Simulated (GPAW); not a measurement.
```
BaCuTeF
1.0
    4.44881     0.00000     0.00000
    0.00000     4.44881     0.00000
    0.00000     0.00000     9.52665
Ba Cu Te F
2 2 2 2
Direct
  0.99849   0.49046   0.65710
  0.49738   0.99905   0.35059
  0.99236   0.00022   0.99814
  0.48893   0.50458   0.99943
  0.50047   0.00880   0.83386
  0.02380   0.51412   0.15878
  0.49094   0.49221   0.50062
  0.00765   0.99056   0.50147
```

Level of theory: PBEsol, GPAW PAW datasets PBEsol (made by gpaw-setup) (plane waves; GPAW).

The set-up and first iterations of a GPAW log for BaCuTeF (P1, 8 atoms in the cell):

```
Input parameters:
  convergence: {bands: -4,
                density: 1e-05}
  kpts: {gamma: True,
         size: (4, 4, 2)}
  maxiter: 100
  mode: {ecut: 900.0000000000001,
         name: pw}
  nbands: -6
  occupations: {fixmagmom: False,
                name: fermi-dirac,
                width: 0.0}
  symmetry: {symmorphic: False,
             tolerance: 0.0005}
  xc: PBEsol

species:
  Ba:
    name: Barium
    Z: 56.0
    valence: 10
    core: 46
    charge: 0.0
    file: Ba.PBEsol.gz

    # Using partial waves for Ba as LCAO basis

  Cu:
    name: Copper
    Z: 29.0
    valence: 11
    core: 18
    charge: 0.0
    file: Cu.PBEsol.gz

    # Using partial waves for Cu as LCAO basis

  Te:
    name: Tellurium
    Z: 52.0
    valence: 6
    core: 46
    charge: 0.0
    file: Te.PBEsol.gz

    # Using partial waves for Te as LCAO basis

  F:
    name: Fluorine
    Z: 9.0
    valence: 7
    core: 2
    charge: 0.0
    file: F.PBEsol.gz

   [... lines left out ...]
  External potential:
    NoExternalPotential

XC parameters: PBEsol with 2 nearest neighbor stencil

Number of atoms: 8
Number of atomic orbitals: 44
Number of bands in calculation: 40
Number of valence electrons: 68
Bands to converge: 36

Density initialized from atomic densities
  40 bands from LCAO basis set

Atomic positions and initial magnetic moments

Positions:
   0 Ba    -0.006727    2.181977    6.259952    ( 0.0000,  0.0000,  0.0000)
   1 Ba     2.212736   -0.004235    3.339986    ( 0.0000,  0.0000,  0.0000)
   2 Cu    -0.034007    0.000979   -0.017672    ( 0.0000,  0.0000,  0.0000)
   3 Cu     2.175148    2.244781   -0.005402    ( 0.0000,  0.0000,  0.0000)
   4 Te     2.226483    0.039141    7.943854    ( 0.0000,  0.0000,  0.0000)
   5 Te     0.105882    2.287213    1.512613    ( 0.0000,  0.0000,  0.0000)
   6 F      2.184077    2.189744    4.769251    ( 0.0000,  0.0000,  0.0000)
   7 F      0.034029   -0.041975    4.777367    ( 0.0000,  0.0000,  0.0000)

Unit cell:
           periodic     x           y           z      points  spacing
  1. axis:    yes    4.448810    0.000000    0.000000    32     0.1390
  2. axis:    yes    0.000000    4.448810    0.000000    32     0.1390
  3. axis:    yes    0.000000    0.000000    9.526650    70     0.1361

  Lengths:   4.448810   4.448810   9.526650
  Angles:   90.000000  90.000000  90.000000

Effective grid spacing dv^(1/3) = 0.1380
     iter     time        total  log10-change:
                         energy   eigst   dens
iter:   1 --:--:--   -41.503467   +0.61
iter:   2 --:--:--   -40.649845   -0.48  -1.26
iter:   3 --:--:--   -39.293761   -0.43  -1.31
iter:   4 --:--:--   -39.428446   -1.07  -1.46
iter:   5 --:--:--   -39.239604   -1.00  -1.52
iter:   6 --:--:--   -39.395157   -1.58  -1.68
iter:   7 --:--:--   -39.164719   -1.02  -1.84
iter:   8 --:--:--   -39.080157   -1.80  -2.24
iter:   9 --:--:--   -39.077394   -2.78  -2.57
iter:  10 --:--:--   -39.075803c  -3.36  -2.69
iter:  11 --:--:--   -39.074737c  -3.06  -2.80
iter:  12 --:--:--   -39.074685c  -4.43  -3.13
iter:  13 --:--:--   -39.074418c  -4.16  -3.20
iter:  14 --:--:--   -39.074379c  -4.55  -3.36
```

Problem. Will this run converge, and how will it end?

Solution. The run converged in 26 iterations. Convergence of the loop says nothing yet on basis, mesh or lower states. It ends on: free energy E − TS (from the program's reference atoms) -39.0744 eV; top of the valence band (on the code's own zero) 6.80 eV; gap on the k-point mesh 1.06 eV; largest force (vector length) 0.506 eV/Å. The log goes on:

```
   [... 4 lines left out ...]
iter:  19 --:--:--   -39.074378c  -5.31  -3.69
iter:  20 --:--:--   -39.074367c  -6.21  -3.90
iter:  21 --:--:--   -39.074380c  -5.30  -3.94
iter:  22 --:--:--   -39.074364c  -5.66  -4.11
iter:  23 --:--:--   -39.074363c  -7.53c -4.63
iter:  24 --:--:--   -39.074364c  -7.55c -4.66
iter:  25 --:--:--   -39.074363c  -7.22  -4.73
iter:  26 --:--:--   -39.074363c  -8.42c -5.09c
Converged after 26 iterations.

Dipole moment: (-4.257798, 0.582917, 0.818129) |e|*Ang

Energy contributions relative to reference atoms: (reference = -907186.260480)

Kinetic:        +14.697714
Potential:      -16.857458
External:        +0.000000
XC:             -37.290126
Entropy (-ST):   +0.000000
Local:           +0.375508
SIC:             +0.000000
--------------------------
Free energy:    -39.074363
Extrapolated:   -39.074363

Showing only first 2 kpts
 Kpt  Band  Eigenvalues  Occupancy
  0    32      6.76875    2.00000
  0    33      6.80041    2.00000
  0    34      7.85588    0.00000
  0    35      8.40411    0.00000

  1    32      6.75481    2.00000
  1    33      6.78678    2.00000
  1    34      8.05830    0.00000
  1    35      8.49002    0.00000

Fermi level: 7.32815

Gap: 1.055 eV
Transition (v -> c):
  (s=0, k=0, n=33, [0.00, 0.00, 0.00]) -> (s=0, k=0, n=34, [0.00, 0.00, 0.00])
No difference between direct/indirect transitions
   [... lines left out ...]
  1 Ba    0.17773   -0.02261   -0.25448
  2 Cu   -0.00892    0.08267   -0.01692
  3 Cu    0.28388    0.00819   -0.13469
  4 Te    0.02817   -0.11712    0.40360
  5 Te   -0.45201   -0.18666   -0.13056
  6 F     0.13547    0.06483    0.01610
  7 F    -0.14524    0.04487    0.00553

Stress tensor:
     0.018126    -0.000077     0.002253
    -0.000077     0.019477     0.000256
     0.002253     0.000256     0.018338
Stress (GPa, Voigt): [ 2.9041  3.1206  2.9381  0.041   0.3609 -0.0124]
```

For comparison: a first run was changed to give this one (kpts: 3 3 2 → 4 4 2), and from it to this one the free energy falls by 17.0 meV/atom, the largest force goes from 0.459 to 0.506 eV/Å and the gap on the mesh moves little (1.046 to 1.055 eV).

The starting cell comes from a database of computed structures (which also holds hypothetical and non-ambient phases and stackings), without a prior relaxation at this level. Its atoms were displaced at random from the sites of space group no. 129. Spin-orbit coupling is off.

The run was DFT PBEsol, plane waves, GPAW PAW datasets PBEsol (made by gpaw-setup). Main settings of its input:

mode: pw
ecut: 900 eV
xc: PBEsol
kpts: 4 4 2
mesh shift (steps): 0 0 0
occupations.name: fermi-dirac
occupations.width: 0 eV
nbands: -6
convergence.density: 1e-05 e/electron
convergence.bands: -4
symmetry.symmorphic: false
symmetry.tolerance: 0.0005
